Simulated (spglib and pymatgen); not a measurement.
Space group R-3m, hexagonal axes (No. 166); a = 4.4323 Å, b = 4.4323 Å, c = 24.4032 Å, α = 90.00°, β = 90.00°, γ = 120.00°

| atom | site | symmetry | x | y | z |
|---|---|---|---|---|---|
| Ho | 3a | -3m | 0.0000 | 0.0000 | 0.0000 |
| Tl | 3b | -3m | 0.0000 | 0.0000 | 0.5000 |
| Te | 6c | 3m | 0.0000 | 0.0000 | 0.2627 |

### Question
Decompose the zone-centre vibrations into irreducible representations and say which are IR or Raman active.

### Answer
Point group -3m, 4 atoms in the primitive cell, 12 modes. Γ = A1g + Eg + 3A2u + 3Eu. Acoustic: A2u + Eu. IR active: 2A2u + 2Eu. Raman active: A1g + Eg. Silent: none. (Labels as in phonopy's character tables, standard setting.)

### Question
Can this crystal be polar, piezoelectric or chiral, and how many independent tensor components has it?

### Answer
```
Item                                                                                                  Result
------------------------  ----------------------------------------------------------------------------------
Point group                                                                                              -3m
Centre of inversion                                                                                      yes
Chiral (Sohncke) group                                                                                    no
Spontaneous polarisation                                                                           forbidden
Dielectric tensor                                                      2 independent; non-zero ε11, ε22, ε33
Piezoelectric tensor                                                                                all zero
Elastic tensor            6 independent; non-zero C11, C12, C13, C14, C22, C23, C24, C33, C44, C55, C56, C66
```

(Cartesian frame: a along x, b in the xy plane; Voigt indices.)

The structure is the DFT-relaxed one (GGA, GGA+U or r2SCAN) of Materials Project entry mp-1007663. Worked out with spglib and pymatgen to 0.01 Å.
